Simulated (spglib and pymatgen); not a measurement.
An unreduced description of a crystal follows.

```
CELL_PARAMETERS angstrom
      0.00000     0.00000     8.32308
      3.96599     6.86929     0.00000
     -3.96599     6.86929     0.00000
ATOMIC_POSITIONS crystal
  Ni 0.65720 0.02128 0.46180
  Ni 0.15720 0.17369 0.15699
  Ni 0.34296 0.47850 0.00459
  Ni 0.50008 0.44849 0.74820
  Ni 0.84296 0.63090 0.15699
  Ni 0.24677 0.65943 0.64273
  Ni 0.74677 0.99276 0.97606
  Ni 0.65720 0.47850 0.00459
  Ni 0.75339 0.65943 0.64273
  Ni 0.00008 0.88729 0.18700
  Ni 0.50008 0.76489 0.43180
  Ni 0.15720 0.63090 0.15699
  Ni 0.25339 0.99276 0.97606
  Ni 0.00008 0.20369 0.87060
  Ni 0.34296 0.02128 0.46180
  Ni 0.50008 0.76489 0.74820
  Ni 0.15720 0.17369 0.61421
  Ni 0.34296 0.47850 0.46180
  Ni 0.84296 0.17369 0.15699
  Ni 0.65720 0.47850 0.46180
  Ni 0.84296 0.17369 0.61421
  Ni 0.00008 0.88729 0.87060
  Sc 0.50008 0.72141 0.11174
  Sc 0.00008 0.52375 0.50706
  Sc 0.50008 0.12843 0.11174
  Sc 0.00008 0.52375 0.91408
  Sc 0.50008 0.12843 0.70472
  Sc 0.00008 0.93077 0.50706
  Si 0.75008 0.82609 0.30940
  Si 0.00008 0.32609 0.30940
  Si 0.50008 0.32609 0.30940
  Si 0.75008 0.32609 0.80940
  Si 0.25008 0.82609 0.80940
  Si 0.25008 0.82609 0.30940
  Si 0.75008 0.82609 0.80940
  Si 0.25008 0.32609 0.80940
```

### Question
What is the symmetry of this crystal? Give space group, standard cell and sites.

### Answer
Hexagonal, point group 6/mmm, Pearson symbol hP36; the primitive cell holds 36 atoms. Sites, in one of the equivalent choices of origin:

Space group P6₃/mmc (No. 194); a = b = 7.932 Å, c = 8.323 Å, α = β = 90.00°, γ = 120.00°

```tsv
atom	site	symmetry	x	y	z
Sc	6h	mm2	0.1977	0.3953	0.2500
Si	2b	-6m2	0.0000	0.0000	0.2500
Si	6g	.2/m.	0.5000	0.5000	0.5000
Ni	12k	.m.	0.3048	0.1524	0.0929
Ni	6h	mm2	0.5612	0.1224	0.2500
Ni	4f	3m.	0.3333	0.6667	0.0033
```

Coordinates from mp-27918 of the Materials Project (computed, not measured). By spglib and pymatgen, symprec 0.01 Å.
